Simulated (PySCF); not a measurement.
Gas-phase reaction: HOI + OH → HI + HO₂

Computed with PySCF and rigid-rotor harmonic-oscillator thermochemistry at 1 bar. † marks an energy on the PBE0/def2-TZVP geometry and frequencies. CCSD(T) freezes the core. Open shells (unrestricted): OH (multiplicity 2, electronic degeneracy 4), HO₂ (multiplicity 2); the rest are closed-shell singlets. Spin-orbit splitting is ignored; it lowers the true energy and changes the entropy of OH. B3LYP is the form with VWN-RPA correlation. I: scalar-relativistic def2 core potential, no spin-orbit coupling. CCSD(T) isn't extrapolated to the basis-set limit; its ΔH°(298 K) is 18.4 kJ in def2-SVP and 52.1 kJ in def2-TZVPP. The harmonic model lacks anharmonicity and excited electronic states, which grow with temperature; levels with a mode under 35 cm⁻¹ are left out.

ΔH° and ΔS° at 298 K: B3LYP/def2-TZVP† 38 kJ, -3 J/K; CCSD(T)/def2-SVP† 18 kJ, -3 J/K; HF/def2-TZVP† 80 kJ, -3 J/K.

Problem. With the heat capacities included, give log10 K (1 bar) at 500, 800, 1200, 1400, 2000 K from B3LYP/def2-TZVP†, CCSD(T)/def2-SVP†, HF/def2-TZVP†.

Solution. 
```
T (K)  B3LYP/def2-TZVP†  CCSD(T)/def2-SVP†  HF/def2-TZVP†
-----  ----------------  -----------------  -------------
500                -4.2               -2.1           -8.6
800                -2.8               -1.5           -5.5
1200               -2.0               -1.1           -3.8
1400               -1.7               -1.0           -3.3
2000               -1.3               -0.8           -2.4
```
